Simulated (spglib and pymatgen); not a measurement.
Space group P6/mmm (No. 191); a = 5.1141 Å, b = 5.1141 Å, c = 8.1201 Å, α = 90.00°, β = 90.00°, γ = 120.00°

```json
[
 {"atom": "Er", "site": "1a", "symmetry": "6/mmm", "x": "0.0000", "y": "0.0000", "z": "0.0000"},
 {"atom": "Fe", "site": "6i", "symmetry": "2mm", "x": "0.5000", "y": "0.5000", "z": "0.2502"},
 {"atom": "Ge", "site": "2c", "symmetry": "-6m2", "x": "0.3333", "y": "0.6667", "z": "0.0000"},
 {"atom": "Ge", "site": "2d", "symmetry": "-6m2", "x": "0.3333", "y": "0.6667", "z": "0.5000"},
 {"atom": "Ge", "site": "2e", "symmetry": "6mm", "x": "0.0000", "y": "0.0000", "z": "0.3462"}
]
```

### Question
List the strongest reflections for Cu Kα radiation (λ = 1.54184 Å).

### Answer
Simulated powder pattern, Cu Kα, λ = 1.54184 Å (kinematic, ideal powder, no thermal factors, no anomalous dispersion; the 30 strongest lines at most, above 1 %, up to 2θ = 90°):

```tsv
2θ (°)	d (Å)	I/Imax (%)	hkl
10.90	8.120	8.7	(0001)
22.87	3.888	11	(1 0 -1 1)
29.85	2.993	5.9	(1 0 -1 2)
33.10	2.707	11	(0003)
35.09	2.557	72	(1 1 -2 0)
36.85	2.439	3.5	(1 1 -2 1)
39.00	2.310	42	(1 0 -1 3)
40.75	2.214	51	(2 0 -2 0)
41.75	2.164	100	(1 1 -2 2)
42.30	2.136	2.4	(2 0 -2 1)
44.64	2.030	24	(0004)
46.72	1.944	37	(2 0 -2 2)
49.01	1.859	22	(1 1 -2 3)
49.39	1.845	9.3	(1 0 -1 4)
53.46	1.714	17	(2 0 -2 3)
58.01	1.590	8.0	(1 1 -2 4)
60.74	1.525	2.7	(1 0 -1 5)
62.02	1.496	6.4	(2 0 -2 4)
62.96	1.476	13	(3 0 -3 0)
65.57	1.424	18	(2 1 -3 3)
67.51	1.387	23	(3 0 -3 2)
73.00	1.296	6.6	(3 0 -3 3)
73.12	1.294	4.6	(1 0 -1 6)
73.30	1.292	5.1	(2 1 -3 4)
74.17	1.279	28	(2 2 -4 0)
80.26	1.196	26	(1 1 -2 6)
80.43	1.194	3.2	(3 0 -3 4)
83.65	1.156	4.7	(2 2 -4 3)
87.13	1.119	8.4	(3 1 -4 3)
88.25	1.107	4.9	(4 0 -4 0)
```

Coordinates from mp-1104963 of the Materials Project (computed, not measured). Analysis: spglib and pymatgen, 0.01 Å.
